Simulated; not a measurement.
# S on Cu(110): change of the work function

Wanted: Δφ(θ) for S/Cu(110), starting from the hollow site.

Program: an electronic-structure code. Level of theory: plane-wave DFT, PBE, built-in PAW. Results are calculated unless marked as measured.

### 1. The structure

The cell holds 4 atoms: 4 Cu. Cell: a = 3.610 Å, b = 2.553 Å, c = 21.829 Å, α = 90.0°, β = 90.0°, γ = 90.0°. Vacuum lies along c.

### 2. The clean slab

The bare slab comes first, as the zero from which every change is counted. The two lowest layers are held at bulk places and the upper ones relax. The dipole correction removes the false field that a one-sided slab makes across the periodic vacuum, so each face gets a flat vacuum level of its own.

Contents of input.yaml:

```yaml
crystal:
  lattice:
    - [3.61, 0.0, 0.0]
    - [0.0, 2.5526554801, 0.0]
    - [0.0, 0.0, 21.8289832201]
  atoms:
    - { symbol: Cu, position: [0.5, 0.5, 0.412295887] }
    - { symbol: Cu, position: [0.0, 0.0, 0.4707652957] }
    - { symbol: Cu, position: [0.5, 0.5, 0.5292347043] }
    - { symbol: Cu, position: [0.0, 0.0, 0.587704113] }
kpoints:
  mp_grid: { grid: [12, 12, 1] }
hamiltonian:
  xc: pbe
scf:
  occupations: { method: fermi_dirac, width: 0.1 }
  convergence: { dr2_threshold: 1.0e-08 }
efield:
  axis: 3
  dipole_correction: true
  ramp_position: 0.97
  ramp_width: 0.06
relax:
  f_tol: 0.02
  max_steps: 60
  constraints: [{ sites: [0, 1] }]
output:
  write_potential: true
  write_density: true
  volumetric_format: npy
```

Command:

```bash
> dft run input.yaml --threads 4 --pin off --max-ram 16384MiB --backend cpu --events-out ev --progress --plain --runs-dir out
```

Numbers of over 12 decimals in the logs are rounded to 6 here.

The program printed:

```text
Engine: dft, aarch64-unknown-linux-gnu
Pseudopotentials: kind: paw
Pseudopotential: Cu, paw, valence charge 19, recommended cutoff 420 eV (normal), Cu.paw
Functional definition: PBE
  parameter kappa = 0.804
  parameter beta = 0.066725
  exchange = pbe_x(kappa = kappa, mu = beta*pi^2/3)
  correlation = pbe_c(beta = beta)
Crystal: 4 atoms, lattice volume = 201.156 Å³
Basis set: ecut = 420 eV, 3941 PW (Γ), exchange–correlation on 50×36×300 points (8 copies of the dense FFT grid, shifted against one another)
Bands: 46, of which v1, the nominal top of the filled ones, is band 38 counted from 1 (37 counted from 0)
Symmetry: 4 space group operations
k-points: 49 of 144
Non-local potential: Cu, projectors of the file, l = 0: 3, l = 1: 2, l = 2: 3, l = 3: 1
PAW form: soft (Blöchl's): semilocal exchange-correlation on the pseudo side does not see the compensation charge
PAW one-centre angular grid: Cu, 590 points (default); XC on 64 Gauss nodes
Initial density: superposition of atomic densities (neutral atoms: chi_scale 0, normalization atom), corrected by the library's trained network
Initial wavefunctions: pseudopotential atomic-orbital guess
Functional: x = pbe(κ = 0.804, μ = 0.219515), c = pbe(β = 0.066725)
SCF iter   1: F=—  HF=-26498.839620 eV  |F-HF|=—  |Δ(HF+E_count)|=         —  Δρ=1.83e-3  dr2=3.89e-2  ethr=1.77e-3  p=0.000 e·Å  D=1.06e-13 V/Å  ΔV_dip=-0.00 eV  dr2_dipole=1.81e-9  V_vac-E_F(+/−)=4.30/4.30 eV  ⟨swp⟩=8.6  Hψ=10023  notcnv=0  defer=21
efield: sawtooth ramp at fractional position 0.9700 (set: `efield.ramp_position`, or a place that a band, a saddle search or an elastic batch's reference lends), width 0.0600; the density the first Hamiltonian is built on has a dipole p = 0.000 e·Å; the dipole correction subtracts the counter field D = 1.06e-13 V/Å, which shifts the + side's vacuum level by -0.00 eV against the − side's; the planar-averaged density in the ramp window peaks in size at 2.8e-6 e/Å³
preconditioner: auto → LDOS  [metal: Δε(μ)=0.026 eV  Ē_g=7.341 eV  σ=0.100 eV  W_gap=0.07  n_scr=38 (ndim 8)  ℏωp=17.4 eV  f_vac=0.693  D(μ)=1.55/eV (n_scr^D=8)  β→1.0]
SCF iter   2: F=—  HF=-26498.849870 eV  |F-HF|=—  |Δ(HF+E_count)|=   1.03e-2  Δρ=4.30e-3  dr2=2.76e-2  ethr=5.11e-5  p=0.000 e·Å  D=3.40e-5 V/Å  ΔV_dip=-0.00 eV  dr2_dipole=5.64e-8  V_vac-E_F(+/−)=4.39/4.39 eV  ⟨swp⟩=2.1  Hψ=4075  notcnv=0  defer=70
SCF iter   3: F=—  HF=-26498.844260 eV  |F-HF|=—  |Δ(HF+E_count)|=   5.61e-3  Δρ=8.28e-4  dr2=2.23e-3  ethr=3.63e-5  p=0.000 e·Å  D=1.32e-5 V/Å  ΔV_dip=-0.00 eV  dr2_dipole=4.16e-9  V_vac-E_F(+/−)=4.39/4.39 eV  ⟨swp⟩=2.1  Hψ=2910  notcnv=0  defer=70
SCF iter   4: F=—  HF=-26498.844465 eV  |F-HF|=—  |Δ(HF+E_count)|=   2.05e-4  Δρ=7.03e-4  dr2=8.80e-4  ethr=2.94e-6  p=0.000 e·Å  D=1.59e-5 V/Å  ΔV_dip=-0.00 eV  dr2_dipole=8.09e-10  V_vac-E_F(+/−)=4.38/4.38 eV  ⟨swp⟩=2.0  Hψ=3327  notcnv=0  defer=70
SCF iter   5: F=—  HF=-26498.844446 eV  |F-HF|=—  |Δ(HF+E_count)|=   1.91e-5  Δρ=3.29e-4  dr2=1.36e-4  ethr=1.16e-6  p=0.000 e·Å  D=8.78e-6 V/Å  ΔV_dip=-0.00 eV  dr2_dipole=4.02e-9  V_vac-E_F(+/−)=4.40/4.40 eV  ⟨swp⟩=2.0  Hψ=3374  notcnv=0  defer=70
SCF iter   6: F=—  HF=-26498.844437 eV  |F-HF|=—  |Δ(HF+E_count)|=   9.29e-6  Δρ=1.60e-4  dr2=3.83e-5  ethr=1.79e-7  p=0.000 e·Å  D=8.06e-6 V/Å  ΔV_dip=-0.00 eV  dr2_dipole=3.90e-10  V_vac-E_F(+/−)=4.40/4.40 eV  ⟨swp⟩=2.0  Hψ=3190  notcnv=0  defer=70
SCF iter   7: F=—  HF=-26498.844451 eV  |F-HF|=—  |Δ(HF+E_count)|=   1.37e-5  Δρ=3.90e-5  dr2=3.52e-6  ethr=5.04e-8  p=0.000 e·Å  D=5.05e-6 V/Å  ΔV_dip=-0.00 eV  dr2_dipole=8.10e-10  V_vac-E_F(+/−)=4.40/4.40 eV  ⟨swp⟩=2.0  Hψ=3148  notcnv=0  defer=70
SCF iter   8: F=—  HF=-26498.844410 eV  |F-HF|=—  |Δ(HF+E_count)|=   4.11e-5  Δρ=2.98e-5  dr2=1.11e-6  ethr=4.63e-9  p=0.000 e·Å  D=4.46e-6 V/Å  ΔV_dip=-0.00 eV  dr2_dipole=1.52e-9  V_vac-E_F(+/−)=4.41/4.41 eV  ⟨swp⟩=2.1  Hψ=3322  notcnv=0  defer=70
SCF iter   9: F=—  HF=-26498.844409 eV  |F-HF|=—  |Δ(HF+E_count)|=   5.06e-7  Δρ=6.35e-6  dr2=4.66e-8  ethr=1.46e-9  p=0.000 e·Å  D=3.61e-8 V/Å  ΔV_dip=-0.00 eV  dr2_dipole=3.83e-10  V_vac-E_F(+/−)=4.41/4.41 eV  ⟨swp⟩=2.0  Hψ=3183  notcnv=0  defer=70
SCF iter  10: F=—  HF=-26498.844410 eV  |F-HF|=—  |Δ(HF+E_count)|=   6.09e-7  Δρ=7.32e-6  dr2=7.28e-8  ethr=1.32e-11  p=0.000 e·Å  D=1.52e-6 V/Å  ΔV_dip=-0.00 eV  dr2_dipole=1.45e-10  V_vac-E_F(+/−)=4.41/4.41 eV  ⟨swp⟩=9.8  Hψ=15612  notcnv=0
SCF iter  11: F=—  HF=-26498.844410 eV  |F-HF|=—  |Δ(HF+E_count)|=   3.21e-8  Δρ=4.38e-6  dr2=2.56e-8  ethr=6.13e-11  p=-0.000 e·Å  D=-3.92e-7 V/Å  ΔV_dip=0.00 eV  dr2_dipole=9.38e-11  V_vac-E_F(+/−)=4.41/4.41 eV  ⟨swp⟩=2.0  Hψ=3419  notcnv=0  defer=61
SCF iter  12: F=-26498.844410 eV  HF=-26498.844410 eV  |F-HF|=4.57e-9  |Δ(HF+E_count)|=   3.61e-8  Δρ=7.69e-7  dr2=8.91e-10  ethr=1.32e-11  p=0.000 e·Å  D=9.59e-8 V/Å  ΔV_dip=-0.00 eV  dr2_dipole=1.50e-12  V_vac-E_F(+/−)=4.41/4.41 eV  ⟨swp⟩=8.8  Hψ=13776  notcnv=0
SCF 1 converged in 12 iterations: F = -26498.844410 eV  dr2 = 8.91e-10
  greatest PAW one-centre occupation: 1.000 electrons in one spin orbital (limit 2), on the Cu atom at site 0 (counted from 0), in its partial waves of l = 0
relax step   1: F+E_penalty+E_count = -26498.84440968 eV  Δ(F+E_penalty+E_count) = +0.000e0 eV  max|allowed force component| = 4.337e-1 eV/Å  Δτ_max = 0.0000 Å  (12 SCF iters, accepted)
Initial density: handed on by an earlier stage of this run
Initial wavefunctions: those handed on with the density
iter 1 solved again at ethr=2.74e-6 eV; its pass at ethr=3.10e-3 eV (dr2=2.08e-3 eV) is discarded
SCF iter   1: F=—  HF=-26498.856507 eV  |F-HF|=—  |Δ(HF+E_count)|=         —  Δρ=1.47e-3  dr2=2.03e-3  ethr=2.74e-6  p=0.000 e·Å  D=2.87e-7 V/Å  ΔV_dip=-0.00 eV  dr2_dipole=7.89e-6  V_vac-E_F(+/−)=4.41/4.41 eV  ⟨swp⟩=2.4  Hψ=7328  notcnv=0  defer=69
efield: sawtooth ramp at fractional position 0.9700 (set: `efield.ramp_position`, or a place that a band, a saddle search or an elastic batch's reference lends), width 0.0600; the density the first Hamiltonian is built on has a dipole p = 0.000 e·Å; the dipole correction subtracts the counter field D = 2.87e-7 V/Å, which shifts the + side's vacuum level by -0.00 eV against the − side's; the planar-averaged density in the ramp window peaks in size at 3.4e-6 e/Å³
preconditioner: auto → LDOS  [metal: Δε(μ)=0.060 eV  Ē_g=7.457 eV  σ=0.100 eV  W_gap=0.15  n_scr=38 (ndim 8)  ℏωp=17.4 eV  f_vac=0.692  D(μ)=1.63/eV (n_scr^D=8)  β→1.0]
[...]
SCF iter   6: F=—  HF=-26498.855709 eV  |F-HF|=—  |Δ(HF+E_count)|=   6.74e-7  Δρ=1.18e-5  dr2=4.45e-7  ethr=1.14e-8  p=-0.000 e·Å  D=-4.32e-5 V/Å  ΔV_dip=0.00 eV  dr2_dipole=9.52e-8  V_vac-E_F(+/−)=4.42/4.41 eV  ⟨swp⟩=2.0  Hψ=3175  notcnv=0  defer=69
SCF iter   7: F=—  HF=-26498.855710 eV  |F-HF|=—  |Δ(HF+E_count)|=   8.10e-7  Δρ=1.42e-5  dr2=2.37e-7  ethr=5.86e-10  p=-0.000 e·Å  D=-2.57e-5 V/Å  ΔV_dip=0.00 eV  dr2_dipole=4.48e-10  V_vac-E_F(+/−)=4.41/4.41 eV  ⟨swp⟩=3.6  Hψ=4531  notcnv=0  defer=69
SCF iter   8: F=—  HF=-26498.855710 eV  |F-HF|=—  |Δ(HF+E_count)|=   6.54e-8  Δρ=3.90e-6  dr2=2.56e-8  ethr=3.11e-10  p=-0.000 e·Å  D=-1.95e-5 V/Å  ΔV_dip=0.00 eV  dr2_dipole=2.48e-11  V_vac-E_F(+/−)=4.41/4.41 eV  ⟨swp⟩=2.0  Hψ=3159  notcnv=0  defer=69
SCF iter   9: F=-26498.855710 eV  HF=-26498.855710 eV  |F-HF|=7.00e-9  |Δ(HF+E_count)|=   5.23e-8  Δρ=1.91e-6  dr2=7.75e-9  ethr=1.32e-11  p=-0.000 e·Å  D=-1.52e-5 V/Å  ΔV_dip=0.00 eV  dr2_dipole=1.50e-10  V_vac-E_F(+/−)=4.41/4.41 eV  ⟨swp⟩=9.0  Hψ=14755  notcnv=0
SCF 2 converged in 9 iterations: F = -26498.855710 eV  dr2 = 7.75e-9
relax step   2: F+E_penalty+E_count = -26498.85571010 eV  Δ(F+E_penalty+E_count) = -1.130e-2 eV  max|allowed force component| = 3.031e-1 eV/Å  Δτ_max = 0.0205 Å  (9 SCF iters, accepted)
SCF iter   1: F=—  HF=-26498.870325 eV  |F-HF|=—  |Δ(HF+E_count)|=         —  Δρ=3.28e-3  dr2=1.04e-2  ethr=1.38e-4  p=-0.000 e·Å  D=-1.53e-5 V/Å  ΔV_dip=0.00 eV  dr2_dipole=6.45e-5  V_vac-E_F(+/−)=4.42/4.42 eV  ⟨swp⟩=4.6  Hψ=5913  notcnv=0  defer=69
efield: sawtooth ramp at fractional position 0.9700 (set: `efield.ramp_position`, or a place that a band, a saddle search or an elastic batch's reference lends), width 0.0600; the density the first Hamiltonian is built on has a dipole p = -0.000 e·Å; the dipole correction subtracts the counter field D = -1.53e-5 V/Å, which shifts the + side's vacuum level by +0.00 eV against the − side's; the planar-averaged density in the ramp window peaks in size at 5.0e-6 e/Å³
preconditioner: auto → LDOS  [metal: Δε(μ)=0.062 eV  Ē_g=7.466 eV  σ=0.100 eV  W_gap=0.15  n_scr=38 (ndim 8)  ℏωp=17.4 eV  f_vac=0.693  D(μ)=1.60/eV (n_scr^D=8)  β→1.0]
SCF iter   2: F=—  HF=-26498.867857 eV  |F-HF|=—  |Δ(HF+E_count)|=   2.47e-3  Δρ=2.53e-3  dr2=9.92e-3  ethr=1.36e-5  p=-0.001 e·Å  D=-6.25e-4 V/Å  ΔV_dip=0.01 eV  dr2_dipole=2.97e-4  V_vac-E_F(+/−)=4.46/4.44 eV  ⟨swp⟩=2.0  Hψ=4766  notcnv=0  defer=67
SCF iter   3: F=—  HF=-26498.868105 eV  |F-HF|=—  |Δ(HF+E_count)|=   2.49e-4  Δρ=2.95e-3  dr2=1.06e-2  ethr=1.31e-5  p=0.001 e·Å  D=4.83e-4 V/Å  ΔV_dip=-0.01 eV  dr2_dipole=3.94e-5  V_vac-E_F(+/−)=4.42/4.43 eV  ⟨swp⟩=2.0  Hψ=4201  notcnv=0  defer=67
SCF iter   4: F=—  HF=-26498.866901 eV  |F-HF|=—  |Δ(HF+E_count)|=   1.20e-3  Δρ=1.88e-3  dr2=4.37e-3  ethr=1.31e-5  p=0.000 e·Å  D=2.41e-4 V/Å  ΔV_dip=-0.01 eV  dr2_dipole=1.68e-5  V_vac-E_F(+/−)=4.42/4.43 eV  ⟨swp⟩=1.0  Hψ=2189  notcnv=0  defer=67
SCF iter   5: F=—  HF=-26498.866139 eV  |F-HF|=—  |Δ(HF+E_count)|=   7.61e-4  Δρ=4.79e-4  dr2=2.67e-4  ethr=5.75e-6  p=-0.000 e·Å  D=-1.94e-4 V/Å  ΔV_dip=0.00 eV  dr2_dipole=4.24e-7  V_vac-E_F(+/−)=4.43/4.43 eV  ⟨swp⟩=2.0  Hψ=3232  notcnv=0  defer=67
SCF iter   6: F=—  HF=-26498.866075 eV  |F-HF|=—  |Δ(HF+E_count)|=   6.42e-5  Δρ=6.53e-5  dr2=7.23e-6  ethr=3.51e-7  p=-0.000 e·Å  D=-2.68e-4 V/Å  ΔV_dip=0.01 eV  dr2_dipole=2.93e-7  V_vac-E_F(+/−)=4.43/4.43 eV  ⟨swp⟩=2.0  Hψ=3246  notcnv=0  defer=67
SCF iter   7: F=—  HF=-26498.866019 eV  |F-HF|=—  |Δ(HF+E_count)|=   5.56e-5  Δρ=3.49e-5  dr2=2.80e-6  ethr=9.52e-9  p=-0.000 e·Å  D=-3.00e-4 V/Å  ΔV_dip=0.01 eV  dr2_dipole=3.05e-7  V_vac-E_F(+/−)=4.43/4.43 eV  ⟨swp⟩=2.0  Hψ=3994  notcnv=0  defer=67
SCF iter   8: F=—  HF=-26498.866020 eV  |F-HF|=—  |Δ(HF+E_count)|=   3.36e-7  Δρ=3.28e-5  dr2=1.56e-6  ethr=3.69e-9  p=-0.000 e·Å  D=-3.00e-4 V/Å  ΔV_dip=0.01 eV  dr2_dipole=7.27e-8  V_vac-E_F(+/−)=4.43/4.43 eV  ⟨swp⟩=2.0  Hψ=3106  notcnv=0  defer=67
SCF iter   9: F=—  HF=-26498.866020 eV  |F-HF|=—  |Δ(HF+E_count)|=   3.69e-8  Δρ=5.54e-6  dr2=1.37e-7  ethr=2.06e-9  p=-0.000 e·Å  D=-3.03e-4 V/Å  ΔV_dip=0.01 eV  dr2_dipole=2.28e-8  V_vac-E_F(+/−)=4.43/4.43 eV  ⟨swp⟩=2.0  Hψ=3035  notcnv=0  defer=67
SCF iter  10: F=-26498.866020 eV  HF=-26498.866020 eV  |F-HF|=6.27e-8  |Δ(HF+E_count)|=   1.36e-7  Δρ=1.68e-6  dr2=5.92e-9  ethr=1.32e-11  p=-0.000 e·Å  D=-3.04e-4 V/Å  ΔV_dip=0.01 eV  dr2_dipole=2.60e-10  V_vac-E_F(+/−)=4.43/4.43 eV  ⟨swp⟩=7.9  Hψ=15803  notcnv=0
SCF 3 converged in 10 iterations: F = -26498.866020 eV  dr2 = 5.92e-9
relax step   3: F+E_penalty+E_count = -26498.86601991 eV  Δ(F+E_penalty+E_count) = -1.031e-2 eV  max|allowed force component| = 6.178e-3 eV/Å  Δτ_max = 0.0556 Å  (10 SCF iters, accepted)
NSCF: frozen V_eff on 49 k-points
the search or the solves at the SCF's close seem to have found levels that the self-consistency loop had missed (the run counts 1). By its estimate they hold under 1e-12 electrons; where the run keeps them, the occupations were computed again with them
WARN: The input density's exchange-correlation potential varies sharply where the density is thin. Do not read a vacuum level from v_tot or v_xc, or from such a field of the output density. On a cell that repeats whose density bears no net charge and no dipole along the vacuum's axis use v_es (v_loc + v_h of the components); under efield.dipole_correction with no amplitude use v_es + v_field, which holds any external [...]
SCF converged after 10 iterations
Free energy (F): -26498.866020 eV
Harris-Foulkes:  -26498.866020 eV  (|F-HF|=6.27e-8)
Internal energy: -26498.813342 eV  (E = F + TS)
E sigma→0 (E₀):  -26498.839681 eV
Entropy (-TS):   -0.052678 eV (-13.170 meV/atom)
Fermi energy:    0.599702 eV
Dipole field:    D = -0.000325 V/Å  (p = -0.000362 e·Å, saw-weighted, corrected)
Work function:   Φ+ = 4.4340 eV   Φ− = 4.4269 eV
Levels:          The Fermi level and band energies are counted from a zero that moves with the ramp; work functions are not
--- Per-component energies (eV) ---
  E_band       = -2645.086871
  E_kinetic    = 1197.356169
  E_local      = -139158.538289  (includes V_loc(G=0)·N_el)
  E_nonlocal   = 1570.109886
  E_hartree    = 68014.072616
  E_xc         = -353.452587
  E_vxc        = -455.672866  (∫ρ·V_xc dr)
  E_paw        = -6661.783575  (= ΣΔE_a)
  E_vpaw       = -1826.478682  (= ΣTr[D̂ρ^β])
  E_aug_tail   = 0.001113  (compensation charges beyond the density's cutoff)
  E_efield     = 0.000000  (sawtooth field / dipole correction)
  E_vefield    = 0.000260  (∫n·V_field dr)
  E_ewald      = 48893.421326
  E_smearing   = -0.052678  (= −TS)
  E_closure    = 0.000000  (closes the sum)
  Σ components = -26498.866020   (vs F -26498.866020, Δ=0.00e0)
--- Forces (eV/Å), atoms counted from 1 ---
  atom   1  Cu     0.00000000     0.00000000     0.39489467
  atom   2  Cu     0.00000000     0.00000000    -0.39547061
  atom   3  Cu     0.00000000     0.00000000     0.00617840
  atom   4  Cu     0.00000000     0.00000000    -0.00556464
  max |Σ_I F_I| component: 3.78e-5 eV/Å
--- Band table (eV; the first three rows and the last of 49) ---
  k-point 0: bands = [... 34 lower, -1.1118, -0.9747, -0.9585, -0.7847, -0.0266, 2.7061, 3.7012, 4.5938, ... 4 higher]
  k-point 1: bands = [... 34 lower, -1.0342, -1.0075, -0.8924, -0.8681, 0.1231, 2.8767, 4.0118, 4.7516, ... 4 higher]
  k-point 2: bands = [... 34 lower, -1.0976, -1.0026, -0.9500, -0.8175, 0.5503, 3.3665, 4.8493, 5.2218, ... 4 higher]
  k-point 48: bands = [... 34 lower, -0.8274, -0.7855, 1.2466, 1.2826, 4.3491, 4.4451, 4.8089, 4.8495, ... 4 higher]
--- Relaxed structure (3 steps of the walk, 3 accepted, 0 SCFs on fresh bases) ---
  F+E_penalty+E_count = -26498.86601991 eV   max|allowed force component| = 6.178e-3 eV/Å
  atoms:
    - { symbol: Cu, position: [0.5, 0.5, 0.412296] }
    - { symbol: Cu, position: [0.0, 0.0, 0.4707652957] }
    - { symbol: Cu, position: [0.5, 0.5, 0.532718] }
    - { symbol: Cu, position: [0.0, 0.0, 0.586149] }
```

It took 41 s on 4 threads of Arm Neoverse V1, shared host; peak memory 0.68 GiB; 2.6 min of CPU time.

Relaxation path:

```
step  energy less that of the first step (eV)  largest force component (eV/Å)
   1                                   0.0000                          0.4337
   2                                  -0.0113                          0.3031
   3                                  -0.0216                          0.0062
```

Forces are held to the 4 operations that the run works with; a distortion that breaks them can't arise in this run.

The atoms that moved most (Å):

```
atom     dx     dy      dz  length
 Cu3  0.000  0.000   0.076   0.076
 Cu4  0.000  0.000  -0.034   0.034
```

Final coordinates:

```xyz
4
Lattice="3.6100 0.0000 0.0000 0.0000 2.5527 0.0000 0.0000 0.0000 21.8290" Properties=species:S:1:pos:R:3
Cu    1.8050    1.2763    9.0000
Cu    0.0000    0.0000   10.2763
Cu    1.8050    1.2763   11.6287
Cu    0.0000    0.0000   12.7950
```

Numbers from this step:

```yaml
energy_at_zero_smearing: -26498.8397 eV
work_function_upper_face: 4.434 eV
dipole_along_the_normal: -3.62e-4 e·Å
```

Running mean over 1.276 Å of the planar mean; the ramp of the sawtooth is left out. Electron's electrostatic potential energy less the Fermi level against z:

```
z (Å)  electron's electrostatic potential energy less the Fermi level (eV)
    3                                                                 4.43
    4                                                                 4.43
    5                                                                 4.43
    6                                                                 4.40
    7                                                                 4.17
    8                                                                0.975
    9                                                                -7.52
   10                                                                -8.65
   11                                                                -8.19
   12                                                                -9.65
   13                                                                -6.67
   14                                                                 2.39
   15                                                                 4.28
   16                                                                 4.42
   17                                                                 4.43
   18                                                                 4.43
```

The relaxation took 3 steps and lowered the energy by 0.022 eV; the largest force on the free atoms ends at 0.0062 eV/Å.

The work function of the upper face is 4.43 eV.

(Part 1 of 4 ends here.)

[Logs are printed without paths, hosts, clocks, repeated set-up lines and the standing remarks that a program may print on its own settings, such as how far it seeks lower states.]

[Hosts, paths, dates, database ids (printed as entryN), source tags and the programs' standing remarks are cut or masked in the printed files.]

[Maps of the electrostatic potential energy from the program leave out the sawtooth potential of an applied field or a dipole correction, so their vacuum need not be flat; planar profiles and work functions include it.]
